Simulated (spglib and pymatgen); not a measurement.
Film: EuAlAu, Pnma (No. 62), a = 7.5346 Å, b = 4.6246 Å, c = 7.7114 Å, α = β = γ = 90.00°.

Substrate: Pt, Fm-3m (No. 225), a = b = c = 3.9432 Å, α = β = γ = 90.00°; face (110).

Question: Find a small coincidence cell for low-index faces of EuAlAu on Pt (110), and its misfit.

Answer: Several could match; the one computed here: lattice matching after Zur and McGill, cells up to 250 Å², about 3 % in length and 1 % in angle, strain as put on the film; geometry alone, chemistry at the interface ignored.

```tsv
film face	film meshes	substrate meshes	area (Å²)	side 1 (Å)	side 2 (Å)	angle (°)	strain 1 (%)	strain 2 (%)
(100)	3	10	109.9	7.89	13.94	90.0	+2.3	+0.5
(010)	3	16	175.9	7.89	22.31	90.0	+2.3	-1.3
(001)	7	22	241.9	11.83	20.49	86.3	-0.8	+0.0
(110)	none	–	–	–	–	–	–	–
```

Pt: Coordinates from mp-126 of the Materials Project (computed, not measured).

Coordinates from mp-1103193 of the Materials Project (computed, not measured). By spglib and pymatgen, symprec 0.01 Å.
